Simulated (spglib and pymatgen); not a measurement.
# NaMnCrF6: one structure

Space group P321 (No. 150); a = 9.162 Å, b = 9.162 Å, c = 5.091 Å, α = 90.00°, β = 90.00°, γ = 120.00°

```
atom  site  symmetry       x       y       z
----  ----  --------  ------  ------  ------
Na      3e       .2.  0.0000  0.3702  0.0000
Mn      3f       .2.  0.2992  0.2992  0.5000
Cr      2d       3..  0.3333  0.6667  0.4962
Cr      1a       32.  0.0000  0.0000  0.0000
F       6g         1  0.4589  0.2252  0.2952
F       6g         1  0.1301  0.5918  0.2860
F       6g         1  0.0999  0.2010  0.2212
```

Task: With the formal charges Na +1, Mn +2, Cr +3, F -1, give the electrostatic site potentials and the Ewald energy per formula unit.

Result: Ewald energy -107.82 eV per NaMnCrF6 (-10403 kJ/mol). Potentials: Na (3e) -12.24 V, Mn (3f) -19.74 V, Cr (2d) -29.39 V, Cr (1a) -29.41 V, F (6g at 0.459, 0.225, 0.295) 12.48 V, F (6g at 0.130, 0.592, 0.286) 12.45 V, F (6g at 0.100, 0.201, 0.221) 12.93 V (zero of potential: the cell average). This is the point-charge term alone, without repulsion, polarisation or covalency.

The structure is the DFT-relaxed one (GGA, GGA+U or r2SCAN) of Materials Project entry mp-18641. Analysis: spglib and pymatgen, 0.01 Å.
